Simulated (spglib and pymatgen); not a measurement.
Ca₂SnS₄: orthorhombic, a = 13.9751 Å, b = 8.2200 Å, c = 6.5625 Å, α = 90.00°, β = 90.00°, γ = 90.00°.

Task: Compute d for (3 -2 2) and (-1 3 3) and their interplanar angle.

Result: d(3 -2 2) = 2.246 Å, d(-1 3 3) = 1.697 Å, angle between normals 82.3°; both lie in the zone [-12 -11 7].

Task: Give the spacings of the planes (023) and (0 -1 2) and the angle between them.

Result: d(023) = 1.931 Å, d(0 -1 2) = 3.047 Å, angle between normals 49.8°; both lie in the zone [100].

Task: Give the spacings of the planes (2 -1 2) and (311) and the angle between them.

Result: d(2 -1 2) = 2.793 Å, d(311) = 3.448 Å, angle between normals 53.1°; both lie in the zone [-3 4 5].

Coordinates from mp-866503 of the Materials Project (computed, not measured). Analysis: spglib and pymatgen, 0.01 Å.
